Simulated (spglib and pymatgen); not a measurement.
Space group Pnma (No. 62); a = 7.256 Å, b = 22.787 Å, c = 6.927 Å, α = 90.00°, β = 90.00°, γ = 90.00°

```tsv
atom	site	symmetry	x	y	z
Nd	8d	1	0.3802	0.1038	0.0550
Nd	4c	.m.	0.4528	0.2500	0.4432
S	8d	1	0.1662	0.1745	0.3018
Br	4c	.m.	0.1704	0.7500	0.3646
Br	8d	1	0.0211	0.1199	0.8486
Br	8d	1	0.1781	0.0211	0.3334
```

Primitive lattice vectors (Å):
```
 7.2565   0.0000   0.0000
 0.0000  22.7873   0.0000
 0.0000   0.0000   6.9273
```

Q: Give the reciprocal lattice vectors (with 2π) and the volume of the Brillouin zone.

A: rows in 1/Å:
```
0.8659  0.0000  0.0000
0.0000  0.2757  0.0000
0.0000  0.0000  0.9070
```

Zone volume 0.2165 Å⁻³.

Q: How many irreducible k-points remain of a Γ-centred 5×2×5 mesh, with time reversal?

A: 18 of 50.

The structure is the DFT-relaxed one (GGA, GGA+U or r2SCAN) of Materials Project entry mp-28297. By spglib and pymatgen, symprec 0.01 Å.
